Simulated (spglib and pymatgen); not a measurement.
Space group P6₃mc (No. 186); a = b = 4.666 Å, c = 7.335 Å, α = β = 90.00°, γ = 120.00°

```json
[
 {"atom": "Tm", "site": "2a", "symmetry": "3m.", "x": "0.0000", "y": "0.0000", "z": "0.4921"},
 {"atom": "Ag", "site": "2b", "symmetry": "3m.", "x": "0.6667", "y": "0.3333", "z": "0.3122"},
 {"atom": "Sn", "site": "2b", "symmetry": "3m.", "x": "0.3333", "y": "0.6667", "z": "0.2122"}
]
```

Generate every atomic position in the conventional cell.

6 atoms, in fractional coordinates:

```csv
atom,x,y,z
Tm,0.0000,0.0000,0.4921
Tm,0.0000,0.0000,0.9921
Ag,0.3333,0.6667,0.8122
Ag,0.6667,0.3333,0.3122
Sn,0.3333,0.6667,0.2122
Sn,0.6667,0.3333,0.7122
```

Structure: Materials Project mp-6917, relaxed with DFT. By spglib and pymatgen, symprec 0.01 Å.
